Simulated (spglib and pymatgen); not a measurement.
```cif
data_Cr2Nb6S12
_chemical_formula_sum 'Nb6 Cr2 S12'
_space_group_name_H-M_alt 'P6322'
_space_group_IT_number 182
_space_group_name_Hall 'P 6c 2c'
_cell_length_a 5.80432
_cell_length_b 5.80432
_cell_length_c 12.22121
_cell_angle_alpha 90.000
_cell_angle_beta 90.000
_cell_angle_gamma 120.000
loop_
_atom_site_label
_atom_site_type_symbol
_atom_site_symmetry_multiplicity
_atom_site_Wyckoff_symbol
_atom_site_fract_x
_atom_site_fract_y
_atom_site_fract_z
_atom_site_occupancy
Nb1 Nb 2 a 0.00000 0.00000 0.00000 1
Nb2 Nb 4 f 0.66667 0.33333 0.00354 1
Cr1 Cr 2 c 0.33333 0.66667 0.25000 1
S1 S 12 i 0.00337 0.33481 0.12927 1
```

Do the factor-group analysis of the Γ-point phonons.

Point group 622, 20 atoms in the primitive cell, 60 modes. Γ = 4A1 + 6A2 + 5B1 + 5B2 + 10E1 + 10E2. Acoustic: A2 + E1. IR active: 5A2 + 9E1. Raman active: 4A1 + 9E1 + 10E2. Silent: 5B1 + 5B2. (Labels as in phonopy's character tables, standard setting.)

Coordinates from mp-1189260 of the Materials Project (computed, not measured). Worked out with spglib and pymatgen to 0.01 Å.
